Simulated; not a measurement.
Troubleshooting the program: a failed run on V (P-1, 2 atoms in the cell). The aim is a self-consistent single point with DFT, PBE, plane waves, default PAW files.

Cell that was meant: a = 3.5870 Å, b = 3.5870 Å, c = 3.5870 Å, α = 97.44°, β = 97.44°, γ = 137.81°.

Part of the input:

```yaml
  occupations:
    method: gaussian
    width: 0.1 eV
  max_iter: 40
  convergence:
    dr2_threshold: 1.0e-22 eV
output:
  forces: true
  eigenvalues: true
```

Output, abridged:

```
SCF iter   1: F=—  HF=-5824.212247 eV  |F-HF|=—  |Δ(HF+E_count)|=         —  Δρ=1.52e-1 (↑1.52e-1 ↓9.80e-2)  dr2=1.30e0  dr2_m=3.94e0  M=0.539 μB ∫|m|=0.607 μB  β_m=0.30  ethr=3.10e-3  ⟨swp⟩=3.8  Hψ=48006  notcnv=0
Mixer restart at iter 1: flushing history
all-band conjugate gradients solve this SCF's bands
preconditioner: auto → none
   [... lines left out ...]
SCF iter  39: F=—  HF=-5823.738652 eV  |F-HF|=—  |Δ(HF+E_count)|=  1.82e-12  Δρ=2.28e-11 (↑2.28e-11 ↓2.19e-11)  dr2=3.25e-19  dr2_m=3.96e-20  M=0.000 μB ∫|m|=0.000 μB  β_m=0.73  ethr=1.00e-12  ⟨swp⟩=1.0  Hψ=29568  notcnv=0
SCF iter  40: F=—  HF=-5823.738652 eV  |F-HF|=—  |Δ(HF+E_count)|=  1.82e-12  Δρ=7.91e-12 (↑6.84e-12 ↓7.91e-12)  dr2=2.25e-20  dr2_m=8.16e-21  M=0.000 μB ∫|m|=0.000 μB  β_m=0.69  ethr=1.00e-12  ⟨swp⟩=1.0  Hψ=29568  notcnv=0
Error: did not converge after 40 iterations: dr2 = 2.25e-20 (threshold 1.00e-22), under the density mixer `msr1`, which `scf.mixing.algorithm: auto` chose by the deck's other keys (type `scf.mixing.algorithm: msr1` to keep it); raise `scf.max_iter`, which need not help a stalled SCF, or adjust the mixing (`scf.mixing`) or, under a smearing, its width (`scf.occupations.width`, in either direction: another width is another result); this SCF holds its density and magnetisation to the symmetry operations that it keeps, and cannot end on a state that breaks one of them: if the state sought breaks one, re-run with `crystal.symmetry.detect: false`, without [...]
```

What caused this, and what should be changed?

The fault is a threshold far tighter than needed, beside a limit on iterations. Each further decade of the residual costs iterations, and near the noise of double precision and of the grids the loop may never get there. To fix it, use a threshold that the task needs. The run ended unconverged after 40 iterations.

An input that runs soundly differs in these lines (not the only fix; some lines may just follow from the change or write a value another way):
```diff
-  max_iter: 40
-  convergence:
-    dr2_threshold: 1.0e-22 eV
```

With that input, the run converged in 14 iterations: free energy E − TS (on the zero of these files) -5823.7387 eV; Fermi level (on the code's own zero) 15.50 eV; pressure -2.25 GPa; largest force (vector length) 1.144 eV/Å; size of the cell's spin moment 0.00 μB (DFT, PBE, plane waves, default PAW files).

On the sound input: the starting cell was generated: these elements placed on a structure prototype, without a prior relaxation; it need not be a known phase or ordering of this composition. Its atoms were displaced at random. The starting moments vanished: the run ended non-magnetic, which need not be the lowest state. The program warned that a starting moment was not kept. Forces in this geometry exceed 1 eV/Å. The program's pressure includes its estimate of the finite-basis (Pulay) stress.

Keys are those of the program.
